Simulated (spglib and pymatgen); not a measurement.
Space group C2/m (No. 12); a = 13.308 Å, b = 3.978 Å, c = 15.887 Å, α = 90.00°, β = 114.68°, γ = 90.00°

| atom | site | symmetry | x | y | z |
|---|---|---|---|---|---|
| Mn | 2a | 2/m | 0.0000 | 0.0000 | 0.0000 |
| Mn | 2c | 2/m | 0.5000 | 0.5000 | 0.5000 |
| Sb | 4i | m | 0.3577 | 0.0000 | 0.6279 |
| Sb | 4i | m | 0.2664 | 0.5000 | 0.1229 |
| Se | 4i | m | 0.0111 | 0.0000 | 0.6701 |
| Se | 4i | m | 0.3434 | 0.0000 | 0.4589 |
| Se | 4i | m | 0.3919 | 0.0000 | 0.0458 |
| Se | 4i | m | 0.1635 | 0.0000 | 0.1737 |

Q: Describe the stacking of atomic layers parallel to (001) and the surface mesh of an ideal cut.

A: Surface mesh 3.978 Å × 6.945 Å, angle 106.6°, area 26.47 Å². The stacking repeats (up to a lateral shift) every 14.435 Å. Layers (atoms within 0.1 Å grouped), per mesh:

| layer | height (Å) | atoms | gap to next (Å) |
|---|---|---|---|
| 1 | 0.00 | Se | 0.61 |
| 2 | 0.61 | Sb | 1.25 |
| 3 | 1.86 | Se | 0.59 |
| 4 | 2.46 | Mn | 0.59 |
| 5 | 3.05 | Se | 1.25 |
| 6 | 4.30 | Sb | 0.61 |
| 7 | 4.91 | Se | 2.26 |
| 8 | 7.17 | Se | 0.73 |
| 9 | 7.90 | Sb | 1.11 |
| 10 | 9.01 | Se | 0.66 |
| 11 | 9.67 | Mn | 0.66 |
| 12 | 10.33 | Se | 1.11 |
| 13 | 11.45 | Sb | 0.73 |
| 14 | 12.18 | Se | 2.26 |

Coordinates from mp-1210700 of the Materials Project (computed, not measured). By spglib and pymatgen, symprec 0.01 Å.
